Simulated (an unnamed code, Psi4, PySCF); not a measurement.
trifluoroiodomethane (CF3I), singlet, geometry from GFN2-xTB (all electrons, no relativity). Base run: B3LYP/STO-3G (PySCF).

Geometry (Å):
```xyz
5

F     -1.6654     1.1888    -0.2364
C     -1.1822    -0.0236    -0.0309
F     -1.6674    -0.4766     1.1113
F     -1.6055    -0.8105    -1.0040
I      0.9724     0.0194     0.0254
```
Charge 0, spin multiplicity 1.
All else is at PySCF's defaults.

The same geometry, method and basis name were run in the unnamed code and Psi4 and PySCF, at each program's defaults and at the settings that a row names. The base is PySCF at its defaults. Differences at the defaults can come from grids, fitting, cores and function types together.

```
code and settings                                                               ΔE vs base (mEh)  basis functions       E (Eh)  SCF cycles  dipole (D)
------------------------------------------------------------------------------  ----------------  ---------------  -----------  ----------  ----------
PySCF, defaults (exact integrals, its default grid, spherical functions)                   0.000               47  -7185.61798           7        1.37
unnamed code, defaults (factorised integrals, its default grid, spherical functions)             0.018               47  -7185.61796           -           -
PySCF, fine grid                                                                           0.016               47  -7185.61797           7        1.37
Psi4, exact integrals, spherical functions, fine grid                                      0.042               47  -7185.61794           8        1.37
unnamed code, high accuracy                                                                      0.017               47  -7185.61796           -           -
```
